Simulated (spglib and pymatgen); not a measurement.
ErAgS₂: a form to analyse

Space group P2₁ (No. 4); a = 7.6608 Å, b = 7.6619 Å, c = 12.2002 Å, α = γ = 90.00°, β = 90.09°

```tsv
atom	site	symmetry	x	y	z
Er	2a	1	0.2529	0.5018	0.0016
Er	2a	1	0.0006	0.7538	0.2454
Er	2a	1	0.4978	0.2482	0.2537
Er	2a	1	0.2470	0.0018	0.5032
Ag	2a	1	0.5026	0.7504	0.2197
Ag	2a	1	0.0026	0.7543	0.7042
Ag	2a	1	0.2481	0.0037	0.0186
Ag	2a	1	0.7447	0.0014	0.4846
S	2a	1	0.0175	0.2701	0.5312
S	2a	1	0.5131	0.2400	0.4793
S	2a	1	0.2712	0.5235	0.2278
S	2a	1	0.2713	0.4815	0.7776
S	2a	1	0.7688	0.4819	0.2704
S	2a	1	0.2255	0.0262	0.2802
S	2a	1	0.0210	0.7736	0.0213
S	2a	1	0.4784	0.2309	0.0303
```

Q: List the strongest reflections for Cu Kα radiation (λ = 1.54184 Å).

A: Simulated powder pattern, Cu Kα, λ = 1.54184 Å (kinematic, ideal powder, no thermal factors, no anomalous dispersion; the 30 strongest lines at most, above 1 %, up to 2θ = 90°):

```tsv
2θ (°)	I/Imax (%)	hkl
17.91	7.7	(-1 1 1)
17.92	7.8	(111)
27.48	30	(-2 0 2)
27.49	60	(022)
27.52	30	(202)
29.28	54	(004)
33.07	100	(220)
40.53	5.3	(-1 1 5)
40.57	5.2	(115)
44.72	32	(-2 2 4)
44.77	33	(224)
47.47	17	(040)
47.47	17	(400)
50.84	8.7	(026)
50.88	4.4	(206)
55.71	9.3	(-4 2 2)
55.72	9.6	(-2 4 2)+(333)
55.74	9.5	(242)
55.76	9.5	(422)
56.71	7.6	(-4 0 4)
56.75	15	(044)
56.80	7.9	(404)
69.39	10	(440)
77.01	5.9	(-4 4 4)
77.08	6.1	(444)
79.04	7.1	(260)
79.05	7.0	(620)
86.41	4.5	(-2 6 4)
86.45	4.5	(264)
86.50	4.6	(624)
```

Structure: Materials Project mp-1197880, relaxed with DFT. (spglib and pymatgen; tolerance 0.01 Å.)
